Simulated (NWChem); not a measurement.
Isomers of CH$_{6}$FNOSi, each optimised at B3LYP/6-31G* with NWChem, gas phase unless a solvent is named. Flexible species stand in one conformer each, which need not be the lowest. Pople sets run with spherical d functions.

A: CO[SiH](N)F
B: CN[Si@H](O)F
C: NC[Si@@H](O)F
D: C(F)[Si@H](O)N

Task: Rank them by SMD solvation free energy in water, B3LYP/6-31G* (kcal/mol), lowest first.

Result: C (-7.5), D (-6.0), B (-4.9), A (-3.2)
